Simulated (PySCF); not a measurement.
Gas-phase reaction: Ga(CH3)3 + 3 CH3NH2 ⇌ GaH3.NH3 + 2 (CH3)3N

Energies from PySCF, thermal terms from the rigid-rotor harmonic-oscillator model, ideal gas at 1 bar. † marks an energy on the PBE0/def2-TZVP geometry and frequencies; other levels use their own. MP2 and CCSD(T) freeze the core. 6-31G* has spherical d functions here. All species are closed-shell singlets. B3LYP is the form with VWN-RPA correlation. Ga: all electrons, no relativistic terms. Adducts (GaH3.NH3) have no counterpoise correction, and HF, PBE, BLYP, B3LYP and PBE0 lack dispersion. Methyl groups turn as free rotors in Ga(CH3)3. GaH3.NH3: computed as isolated molecules; such fragments, hydroxides, amides, oligomers or adducts are transient or little studied in the gas. MP2 isn't extrapolated to the basis-set limit; its ΔH°(298 K) is -18.3 kJ in def2-SVP and 40.8 kJ in def2-TZVPP. CCSD(T) isn't extrapolated to the basis-set limit. The harmonic model lacks anharmonicity and excited electronic states, which grow with temperature; levels with a mode under 35 cm⁻¹ are left out. Internal rotation in CH3NH2, (CH3)3N is treated as a harmonic vibration of one conformer, which makes the entropy rough. Soft modes under 120 cm⁻¹ make the harmonic entropy rough for GaH3.NH3.

```
level              ΔE electronic, kJ  ΔH°(298 K), kJ  ΔS°(298 K), J/K  ΔG°(1600 K), kJ
-----------------  -----------------  --------------  ---------------  ---------------
B3LYP/6-31G*                      -9             -14             -217              310
BLYP/def2-TZVP†                   66              61             -218              388
CCSD(T)/def2-SVP†                -23             -28             -218              299
HF/6-31G*                          1              -2             -217              324
HF/def2-TZVP†                     42              37             -218              364
MP2/def2-SVP†                    -13             -18             -218              309
PBE0/def2-SVP†                    -8             -13             -218              314
r2SCAN/def2-TZVP†                 30              25             -218              353
```
ΔH° is lowest at CCSD(T)/def2-SVP† and highest at BLYP/def2-TZVP†. No reference value is set beside these.
